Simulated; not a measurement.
**ZnPdF6 (R-3): the host for defect calculations**

Aim: the runs on the perfect crystal ZnPdF6 (R-3) that a defect calculation needs first.

Program: an electronic-structure code. Level of theory: plane-wave PAW DFT, PBEsol; relaxation of the host's cell and atoms, in the first sound run; inputs show where later runs differ. Results are calculated unless marked as measured.

## 1. The starting structure

It takes space group R-3 (No. 148, trigonal). The conventional cell has a = 4.937 Å, b = 4.937 Å, c = 13.667 Å, α = 90.00°, β = 90.00°, γ = 120.00°. Zn has 6 F at 2.01 Å nearest. Nearest to Pd lie 6 F at 1.92 Å. Nearest to F lie 1 Pd at 1.92 Å and 1 Zn at 2.01 Å. Farther neighbours and most contacts between anions are not listed.

## 2. Host cell relaxation

Cell and atoms are relaxed together, until forces and stress fall under their thresholds.

Contents of cell/input.yaml:

```yaml
crystal:
  lattice:
    - [2.4684896, 1.4251831, 4.5556188]
    - [-2.4684896, 1.4251831, 4.5556188]
    - [0.0, -2.8503663, 4.5556188]
  atoms:
    - { symbol: Zn, position: [0.5, 0.5, 0.5] }
    - { symbol: Pd, position: [1.0, 0.0, 0.0] }
    - { symbol: F, position: [0.3921071, 0.09497363, 0.75908546] }
    - { symbol: F, position: [0.09497363, 0.75908546, 0.3921071] }
    - { symbol: F, position: [0.24091454, 0.6078929, 0.90502637] }
    - { symbol: F, position: [0.90502637, 0.24091454, 0.6078929] }
    - { symbol: F, position: [0.6078929, 0.90502637, 0.24091454] }
    - { symbol: F, position: [0.75908546, 0.3921071, 0.09497363] }
basis:
  ecutwfc: 420
  xc_grid: 2
hamiltonian:
  xc: pbesol
kpoints:
  mp_grid: { grid: [7, 7, 7] }
scf:
  occupations: { method: fixed }
  max_iter: 100
relax:
  f_tol: 0.005
  max_steps: 60
  cell: {}
output:
  forces: true
  stress: true
checkpoint:
  write: "../cell.run"
  compress: false
  write_wavefunctions: false
  write_every: 100000
```

Run with:

```bash
dft run input.yaml --threads 4 --pin off --max-ram 6594MiB --backend cpu --events-out ev --progress --plain --runs-dir out
```

Numbers of over 12 decimals in the logs are rounded to 6 here.

The log of the run:

```text
[... repeated set-up lines and file paths are left out, and long positions are rounded to six places ...]
Engine: dft, aarch64-unknown-linux-gnu
Pseudopotentials: kind: paw
Pseudopotential: Zn, paw, valence charge 12, recommended cutoff 420 eV (normal), Zn.paw
Pseudopotential: Pd, paw, valence charge 18, recommended cutoff 420 eV (normal), Pd.paw
Pseudopotential: F, paw, valence charge 7, recommended cutoff 420 eV (normal), F.paw
Functional definition: PBEsol
  exchange = pbesol_x
  correlation = pbesol_c
Crystal: 8 atoms, lattice volume = 96.161 Å³
Basis set: ecut = 420 eV, 1857 PW (Γ), exchange–correlation on 72×72×72 points (8 copies of the dense FFT grid, shifted against one another)
Bands: 44, of which v1, the nominal top of the filled ones, is band 36 counted from 1 (35 counted from 0)
Symmetry: 6 space group operations
Space group: R-3 (ITA 148), of the structure as read, at distance tolerance 4.6e-5 Å
k-points: 60 of 343
Non-local potential: Zn, projectors of the file, l = 0: 2, l = 1: 2, l = 2: 3, l = 3: 1
Non-local potential: Pd, projectors of the file, l = 0: 2, l = 1: 2, l = 2: 2, l = 3: 1
Non-local potential: F, projectors of the file, l = 0: 2, l = 1: 2, l = 2: 1
PAW form: soft (Blöchl's): semilocal exchange-correlation on the pseudo side does not see the compensation charge
PAW frozen core: Zn, regenerated for the run's functional, and the local potential with it (the file was generated under x = pbe(κ = 0.804, μ = 0.219515), c = pbe(β = 0.066725))
PAW frozen core: Pd, regenerated for the run's functional, and the local potential with it (the file was generated under x = pbe(κ = 0.804, μ = 0.219515), c = pbe(β = 0.066725))
PAW frozen core: F, regenerated for the run's functional, and the local potential with it (the file was generated under x = pbe(κ = 0.804, μ = 0.219515), c = pbe(β = 0.066725))
PAW one-centre angular grid: Zn, 590 points (default); XC on 64 Gauss nodes
PAW one-centre angular grid: Pd, 590 points (default); XC on 64 Gauss nodes
PAW one-centre angular grid: F, 110 points (default); XC on 64 Gauss nodes
Initial density: superposition of atomic densities (neutral atoms: chi_scale 0, normalization atom), corrected by the library's trained network
Initial wavefunctions: pseudopotential atomic-orbital guess
Functional: x = pbesol(κ = 0.804, μ = 0.123457), c = pbesol(β = 0.046)
SCF iter   1: F=—  HF=-14986.879512 eV  |F-HF|=—  |Δ(HF+E_count)|=         —  Δρ=1.60e-2  dr2=1.51e-1  ethr=1.77e-3  ⟨swp⟩=4.9  Hψ=9304  notcnv=0  defer=360
preconditioner: auto → Resta (q_TF=auto, 2.600 Å⁻¹)  ε∞=4.8  [insulator: Δε(μ)=1.665 eV  Ē_g=15.518 eV  n_scr=26 (ndim 8)  ℏωp=30.3 eV  f_vac=0.155  ε∞_Penn≈4.8]
SCF iter   2: F=—  HF=-14986.840388 eV  |F-HF|=—  |Δ(HF+E_count)|=   3.91e-2  Δρ=4.78e-3  dr2=1.87e-2  ethr=2.10e-4  ⟨swp⟩=2.7  Hψ=4913  notcnv=0  defer=360
SCF iter   3: F=—  HF=-14986.837717 eV  |F-HF|=—  |Δ(HF+E_count)|=   2.67e-3  Δρ=1.63e-3  dr2=1.85e-3  ethr=2.60e-5  ⟨swp⟩=2.0  Hψ=4673  notcnv=0  defer=300
automatic band count: iteration 3 solves 43 bands in place of 44: the levels show a gap, and the empty bands left out lie too high to hold charge; the band table lists the bands solved (type scf.n_extra_bands for more)
SCF iter   4: F=—  HF=-14986.837614 eV  |F-HF|=—  |Δ(HF+E_count)|=   1.03e-4  Δρ=6.82e-4  dr2=2.97e-4  ethr=2.57e-6  ⟨swp⟩=3.0  Hψ=4030  notcnv=0  defer=300
SCF iter   5: F=—  HF=-14986.837681 eV  |F-HF|=—  |Δ(HF+E_count)|=   6.67e-5  Δρ=2.99e-4  dr2=4.86e-5  ethr=4.13e-7  ⟨swp⟩=2.0  Hψ=3857  notcnv=0  defer=170
SCF iter   6: F=—  HF=-14986.837673 eV  |F-HF|=—  |Δ(HF+E_count)|=   7.84e-6  Δρ=6.59e-5  dr2=2.92e-6  ethr=6.75e-8  ⟨swp⟩=2.0  Hψ=3954  notcnv=0  defer=127
SCF iter   7: F=—  HF=-14986.837678 eV  |F-HF|=—  |Δ(HF+E_count)|=   5.39e-6  Δρ=1.13e-5  dr2=1.13e-7  ethr=4.06e-9  ⟨swp⟩=2.0  Hψ=4132  notcnv=0  defer=127
SCF iter   8: F=-14986.837678 eV  HF=-14986.837678 eV  |F-HF|=1.54e-8  |Δ(HF+E_count)|=   1.61e-7  Δρ=3.39e-6  dr2=1.00e-8  ethr=1.39e-10  ⟨swp⟩=4.0  Hψ=8444  notcnv=0
SCF 1 converged in 8 iterations: F = -14986.837678 eV  dr2 = 1.00e-8
  greatest PAW one-centre occupation: 0.998 electrons in one spin orbital (limit 2), on the Pd atom at site 1 (counted from 0), in its partial waves of l = 0
relax step   1: F+E_penalty+E_count = -14986.83767844 eV  Δ(F+E_penalty+E_count) = +0.000e0 eV  max|allowed force component| = 6.683e-2 eV/Å  Δτ_max = 0.0000 Å  P = +0.127 GPa  Ω = 96.161 Å³  (8 SCF iters, dr2 threshold 1.00e-7 eV, accepted)
[... the SCF cycles and remarks between the steps are left out from here to the last step ...]
relax step   2: F+E_penalty+E_count = -14986.83701616 eV  Δ(F+E_penalty+E_count) = +6.623e-4 eV  max|allowed force component| = 3.387e-2 eV/Å  Δτ_max = 0.0112 Å  P = -0.018 GPa  Ω = 96.823 Å³  energy of the carried Pulay correction = -3.734e-3 eV  (7 SCF iters, dr2 threshold 2.79e-7 eV, accepted)
relax step   3: F+E_penalty+E_count = -14986.83499063 eV  Δ(F+E_penalty+E_count) = +2.026e-3 eV  max|allowed force component| = 7.537e-3 eV/Å  Δτ_max = 0.0119 Å  P = +0.013 GPa  Ω = 97.379 Å³  energy of the carried Pulay correction = -6.857e-3 eV  (8 SCF iters, dr2 threshold 7.17e-8 eV, accepted)
relax step   4: F+E_penalty+E_count = -14986.83461513 eV  Δ(F+E_penalty+E_count) = +3.755e-4 eV  max|allowed force component| = 1.992e-3 eV/Å  Δτ_max = 0.0014 Å  P = -0.033 GPa  Ω = 97.450 Å³  energy of the carried Pulay correction = -7.252e-3 eV  (7 SCF iters, dr2 threshold 3.55e-9 eV, accepted)
relax step   5: F+E_penalty+E_count = -14986.84302958 eV  Δ(F+E_penalty+E_count) = -8.414e-3 eV  max|allowed force component| = 1.967e-3 eV/Å  Δτ_max = 0.0000 Å  P = +0.126 GPa  Ω = 97.450 Å³  stress off target by 1.78e-1 GPa  SCF on the basis re-selected at this cell (its energy is not comparable with the rows above)  (8 SCF iters)
relax step   6: F+E_penalty+E_count = -14986.84153005 eV  Δ(F+E_penalty+E_count) = +1.500e-3 eV  max|allowed force component| = 2.008e-3 eV/Å  Δτ_max = 0.0058 Å  P = +0.026 GPa  Ω = 97.784 Å³  energy of the carried Pulay correction = -1.877e-3 eV  (7 SCF iters, dr2 threshold 7.95e-8 eV, accepted)
relax step   7: F+E_penalty+E_count = -14986.84357624 eV  Δ(F+E_penalty+E_count) = -2.046e-3 eV  max|allowed force component| = 2.004e-3 eV/Å  Δτ_max = 0.0000 Å  P = +0.044 GPa  Ω = 97.784 Å³  stress off target by 6.51e-2 GPa  SCF on the basis re-selected at this cell (its energy is not comparable with the rows above)  (7 SCF iters)
relax step   8: F+E_penalty+E_count = -14986.84250682 eV  Δ(F+E_penalty+E_count) = +1.069e-3 eV  max|allowed force component| = 3.219e-4 eV/Å  Δτ_max = 0.0039 Å  P = +0.007 GPa  Ω = 97.992 Å³  energy of the carried Pulay correction = -1.157e-3 eV  (7 SCF iters, dr2 threshold 1.06e-8 eV, accepted)
iter 1 solved again at ethr=2.08e-7 eV; its pass at ethr=3.10e-3 eV (dr2=1.50e-4 eV) is discarded
SCF iter   1: F=—  HF=-14986.843442 eV  |F-HF|=—  |Δ(HF+E_count)|=         —  Δρ=7.01e-5  dr2=2.23e-7  ethr=2.08e-7  ⟨swp⟩=3.0  Hψ=15055  notcnv=0  defer=360
SCF iter   2: F=—  HF=-14986.843504 eV  |F-HF|=—  |Δ(HF+E_count)|=   6.23e-5  Δρ=3.50e-5  dr2=6.71e-8  ethr=3.09e-10  ⟨swp⟩=2.1  Hψ=4485  notcnv=0  defer=332
SCF iter   3: F=—  HF=-14986.843521 eV  |F-HF|=—  |Δ(HF+E_count)|=   1.67e-5  Δρ=1.04e-5  dr2=2.43e-8  ethr=9.33e-11  ⟨swp⟩=2.0  Hψ=3909  notcnv=0  defer=332
SCF iter   4: F=—  HF=-14986.843522 eV  |F-HF|=—  |Δ(HF+E_count)|=   1.14e-6  Δρ=1.34e-6  dr2=1.32e-9  ethr=3.38e-11  ⟨swp⟩=2.0  Hψ=3888  notcnv=0  defer=332
SCF iter   5: F=—  HF=-14986.843522 eV  |F-HF|=—  |Δ(HF+E_count)|=   8.60e-9  Δρ=4.80e-7  dr2=3.79e-10  ethr=1.83e-12  ⟨swp⟩=2.0  Hψ=3759  notcnv=0  defer=332
SCF iter   6: F=—  HF=-14986.843522 eV  |F-HF|=—  |Δ(HF+E_count)|=   1.08e-9  Δρ=5.24e-7  dr2=2.08e-10  ethr=1.00e-12  ⟨swp⟩=2.0  Hψ=3809  notcnv=0  defer=332
SCF iter   7: F=-14986.843522 eV  HF=-14986.843522 eV  |F-HF|=9.09e-12  |Δ(HF+E_count)|=  1.82e-12  Δρ=1.10e-7  dr2=8.23e-12  ethr=1.00e-12  ⟨swp⟩=3.0  Hψ=10060  notcnv=0
SCF 9 converged in 7 iterations: F = -14986.843522 eV  dr2 = 8.23e-12
relax step   9: F+E_penalty+E_count = -14986.84352212 eV  Δ(F+E_penalty+E_count) = -1.015e-3 eV  max|allowed force component| = 3.209e-4 eV/Å  Δτ_max = 0.0000 Å  P = +0.012 GPa  Ω = 97.992 Å³  stress off target by 2.08e-2 GPa  SCF on the basis re-selected at this cell (its energy is not comparable with the rows above)  (7 SCF iters)
basis re-selected at this cell: Δ(F+E_penalty+E_count) = -1.015e-3 eV, ΔP = +0.005 GPa vs the last step (what re-selecting the basis moved, of the pressure what is left beyond the Pulay correction that the steps carried, after the strain that the cell walked [...]
SCF converged after 7 iterations
Free energy (F): -14986.843522 eV
Harris-Foulkes:  -14986.843522 eV  (|F-HF|=9.09e-12)
Internal energy: -14986.843522 eV  (E = F + TS)
E sigma→0 (E₀):  -14986.843522 eV
Fermi energy:    3.535211 eV
--- Per-component energies (eV) ---
  E_band       = -643.901842
  E_kinetic    = 1864.697083
  E_local      = -8398.247312  (includes V_loc(G=0)·N_el)
  E_nonlocal   = 1285.398756
  E_hartree    = 3295.577496
  E_xc         = -766.987468
  E_vxc        = -861.591658  (∫ρ·V_xc dr)
  E_paw        = -6640.308171  (= ΣΔE_a)
  E_vpaw       = -1125.325763  (= ΣTr[D̂ρ^β])
  E_aug_tail   = 0.012007  (compensation charges beyond the density's cutoff)
  E_ewald      = -5628.340447
  E_core_change = 1.354535  (= ΣΔE_core)
  E_smearing   = -0.000000  (= −TS)
  E_closure    = 0.000000  (closes the sum)
  Σ components = -14986.843522   (vs F -14986.843522, Δ=0.00e0)
--- Forces (eV/Å), atoms counted from 1 ---
  atom   1  Zn    -0.00000000     0.00000000    -0.00000000
  atom   2  Pd     0.00000000     0.00000000     0.00000000
  atom   3  F     -0.00024131    -0.00022384     0.00005415
  atom   4  F     -0.00007319     0.00032090     0.00005415
  atom   5  F     -0.00031451     0.00009706    -0.00005415
  atom   6  F      0.00007319    -0.00032090    -0.00005415
  atom   7  F      0.00024131     0.00022384    -0.00005415
  atom   8  F      0.00031451    -0.00009706     0.00005415
  max |Σ_I F_I| component: 1.73e-18 eV/Å
--- Stress (GPa, compression-positive) ---
        0.020772      -0.000000      -0.000000
        0.000000       0.020772       0.000000
       -0.000000       0.000000      -0.004658
  P = ⅓ Tr σ = 0.0123 GPa (0.123 kbar)
--- Relaxed structure (6 steps of the walk, 6 accepted, 3 SCFs on fresh bases) ---
  F+E_penalty+E_count = -14986.84352212 eV   max|allowed force component| = 3.209e-4 eV/Å   (the final SCF, on the basis selected at the relaxed cell)
  cell:  # Å, volume = 97.9918 Å³
    - [2.500078, 1.443421, 4.525767]
    - [-2.500078, 1.443421, 4.525767]
    - [-7.282844272505883e-19, -2.886841, 4.525767]
  atoms:
    - { symbol: Zn, position: [0.5, 0.5, 0.500000] }
    - { symbol: Pd, position: [1.0, 5.551115123125783e-17, 0.0] }
    - { symbol: F, position: [0.384933, 0.101528, 0.759524] }
    - { symbol: F, position: [0.101528, 0.759524, 0.384933] }
    - { symbol: F, position: [0.240476, 0.615067, 0.898472] }
    - { symbol: F, position: [0.898472, 0.240476, 0.615067] }
    - { symbol: F, position: [0.615067, 0.898472, 0.240476] }
    - { symbol: F, position: [0.759524, 0.384933, 0.101528] }
```

Run time: 31 s. Hardware: 4 threads of Arm Neoverse V2, shared host; peak memory 0.55 GiB; 2 min of CPU time.

The steps of the relaxation:

```csv
step,energy less that of the first step (eV),largest force component (eV/Å),pressure (GPa),volume (Å³)
1,0.0000,0.0668,0.13,96.16
2,0.0007,0.0339,-0.02,96.82
3,0.0027,0.0075,0.01,97.38
4,0.0031,0.0020,-0.03,97.45
5,-0.0054,0.0020,0.13,97.45
6,-0.0039,0.0020,0.03,97.78
7,-0.0059,0.0020,0.04,97.78
8,-0.0048,0.0003,0.01,97.99
9*,-0.0058,0.0003,0.01,97.99
```

Relaxation steps marked * repeat the geometry before them on a plane-wave basis chosen anew for their cell, so energy and pressure can jump there. The log counts 3 steps on a newly chosen plane-wave basis, not all of them marked here; energy and pressure can jump at such steps.

Forces are held to the 6 operations that the run works with; a distortion that breaks them can't arise in this run.

```csv
"conventional cell, symmetrised",before,after,change
a (Å),4.937,5.000,+1.3 %
b (Å),4.937,5.000,+1.3 %
c (Å),13.667,13.577,-0.7 %
volume (Å³/atom),12.02,12.25,+1.9 %
```

The atoms that moved most (Å, as changes of fractional coordinates times the final cell):

```csv
atom,dx,dy,dz,length
F6,-0.015,-0.031,0.001,0.034
F8,0.019,-0.029,-0.001,0.034
F3,-0.034,-0.002,-0.001,0.034
F4,0.015,0.031,-0.001,0.034
F7,0.034,0.002,0.001,0.034
F5,-0.019,0.029,0.001,0.034
```

Numbers from this step:

* pressure: 0.01230 GPa

The relaxation ends with a largest force component of 3.2e-4 eV/Å and a pressure of 0.01 GPa.

(Continued in part 2 of 2.)

[Logs are printed without paths, hosts, clocks, repeated set-up lines and the standing remarks that a program may print on its own settings, such as how far it seeks lower states.]

[Hosts, paths, dates, database ids (printed as entryN), source tags and the programs' standing remarks are cut or masked in the printed files.]

[Runs of the host that timed out are not shown.]

[For some hosts the program warned that the k-mesh of the response run may be too coarse for force constants and the static dielectric constant; such warnings are not always shown.]
